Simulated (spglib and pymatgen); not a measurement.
A powder of Rb$_{3}$NiO$_{2}$ is tetragonal.

Simulated powder pattern, Ag Kα, λ = 0.560885 Å (kinematic, ideal powder, no thermal factors, no anomalous dispersion; the 18 strongest lines at most, above 1 %, up to 2θ = 30°):

```csv
2θ (°),I/Imax (%)
8.34,2.0
10.15,51
11.13,100
12.13,1.3
13.26,1.4
14.38,28
17.04,9.2
18.22,49
19.88,17
20.39,9.6
22.37,15
22.83,12
23.29,13
26.69,8.2
26.70,8.0
27.48,15
28.63,12
28.99,3.0
```

Assign Miller indices and find the cell.

Centring P, a = b = 6.3375 Å, c = 7.5706 Å, α = β = γ = 90.00°. Lines: 8.34° (111), 10.15° (200), 11.13° (112), 12.13° (211), 13.26° (202), 14.38° (220), 17.04° (004), 18.22° (312), 19.88° (204), 20.39° (400), 22.37° (224), 22.83° (420), 23.29° (332), 26.69° (404), 26.70° (116), 27.48° (512), 28.63° (424), 28.99° (440). The structure behind the pattern has space group P4₂/mnm (No. 136); the lines alone need not fix it.

Structure: Materials Project mp-1103360, relaxed with DFT. Worked out with spglib and pymatgen to 0.01 Å.
